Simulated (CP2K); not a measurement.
A worked fit of the energy of slabs against their depth, with one run withheld: a (100) slab of SiO2 (cut from a parent of space group no. 136; 12 atoms in the cell)

```yaml
crystal:
  lattice:
    - [4.19254, 0.00000, 0.00000]
    - [0.00000, 2.67801, 0.00000]
    - [0.00000, 0.00000, 21.91549]
  atoms:
    - { symbol: Si, position: [0.00000, 0.00000, 0.45217] }
    - { symbol: Si, position: [0.50000, 0.50000, 0.35652] }
    - { symbol: O, position: [0.30600, 0.00000, 0.31941] }
    - { symbol: O, position: [0.19400, 0.50000, 0.41506] }
    - { symbol: O, position: [0.80600, 0.50000, 0.48928] }
    - { symbol: O, position: [0.69400, 0.00000, 0.39364] }
    - { symbol: Si, position: [0.00000, 0.00000, 0.64348] }
    - { symbol: Si, position: [0.50000, 0.50000, 0.54783] }
    - { symbol: O, position: [0.30600, 0.00000, 0.51071] }
    - { symbol: O, position: [0.19400, 0.50000, 0.60637] }
    - { symbol: O, position: [0.80600, 0.50000, 0.68059] }
    - { symbol: O, position: [0.69400, 0.00000, 0.58494] }
```
(The smallest cell of the table.)

Method of the run: PBE, GPW, DZVP-MOLOPT-SR-GTH basis, GTH-PBE potentials (GTH_POTENTIALS) in CP2K.

Base settings: CUTOFF = 450 Ry; REL_CUTOFF = 60 Ry; SMEAR/METHOD = FERMI_DIRAC; ELECTRONIC_TEMPERATURE = 232.09 K; KPOINTS/SCHEME = MONKHORST-PACK 3 4 1; GAMMA_CENTERED = T; XC_FUNCTIONAL = PBE; Si/BASIS_SET = DZVP-MOLOPT-SR-GTH; Si/POTENTIAL = GTH-PBE-q4; O/BASIS_SET = DZVP-MOLOPT-SR-GTH.

The starting cell has typed, rounded lattice constants, without a prior relaxation at this level. The slab is cut from that crystal, and its faces are unrelaxed. Its lattice was rescaled by up to half a per cent. Spin polarisation is off, though cut faces can carry moments; a gap of a slab can lie between surface states. Values carry the incompleteness of an atom-centred basis. Forces in the cell shown exceed 1 eV/Å.

Deep slabs follow E = 2Aγ + N·e, so a straight line through E against N gives the surface energy without a separate bulk run; a round N·e is taken off to keep the numbers short. The area A is 11.228 Å².

| atoms N | E − N·(-327.752 eV) (eV) |
|---|---|
| 12 | 1.8791 |
| 18 | 1.4129 |
| 24 | 0.9404 |
| 30 | ? |
| 36 | 0.0040 |

Task: Fit the line to the 4 rows given and predict the withheld one.

Result: Means: x̄ = 22.500, ȳ = 1.0591. Σ(x − x̄)(y − ȳ) = -24.62 and Σ(x − x̄)² = 315.0, so b = -0.07817 and a = ȳ − b·x̄ = 2.8179; γ = a/2A = 2.011 J/m² (unrelaxed) and e = -327.8302 eV per atom. The largest residual of the fitted rows is 0.0021. At x = 30 the line gives 0.4728 eV. The run gave 0.4723 eV, a miss of 0.0005 eV. The table is a window of a longer ladder. The rows were chosen because the form fits them, the withheld one included, so this shows the method and is no test of the form.
